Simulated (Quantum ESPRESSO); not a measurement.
Field gradients of Rb₂NaInF₆ from a PBE PAW density (pw.x of a modified build of Quantum ESPRESSO, JTH datasets) with the all-electron reconstruction of Petrilli and co-workers, 30 Ha, k-mesh 5×5×5 through Γ:

```
CELL_PARAMETERS angstrom
      0.00000     4.43030     4.43030
      4.43030     0.00000     4.43030
      4.43030     4.43030     0.00000
ATOMIC_POSITIONS crystal
  Rb 0.75000 0.75000 0.75000
  Rb 0.25000 0.25000 0.25000
  Na 0.50000 0.50000 0.50000
  In 0.00000 0.00000 0.00000
  F  0.76171 0.23829 0.23829
  F  0.23829 0.76171 0.76171
  F  0.23829 0.76171 0.23829
  F  0.76171 0.23829 0.76171
  F  0.23829 0.23829 0.76171
  F  0.76171 0.76171 0.23829
```
Geometry: a computed entry of the Materials Project; it was not checked against measured cells. It is Rb2NaInF6 in Fm-3m; whether this form has been observed was not checked. Stability against distortions was not tested.

Vzz is the sum of three terms, each taken along its main axis: the smooth valence density, the ions (nucleus and frozen core) with the augmentation charges of all other spheres, and the all-electron minus smooth density in the atom's own sphere. The split hangs on the datasets.  Cores are frozen. Against all-electron runs on small test molecules, this scheme's |Vzz| missed by −6 to +4 % (−29 % in KF) on F.

```
site                         smooth valence density  ions and other spheres  own sphere  Vzz (a.u.)
---------------------------  ----------------------  ----------------------  ----------  ----------
F (atoms 5, 6, 7, 8, 9, 10)                  -0.145                   0.290           ?           ?
```

Q: Complete the blanks.

A: 
- F (atoms 5, 6, 7, 8, 9, 10), own sphere: 0.683
- F (atoms 5, 6, 7, 8, 9, 10), Vzz (a.u.): 0.829
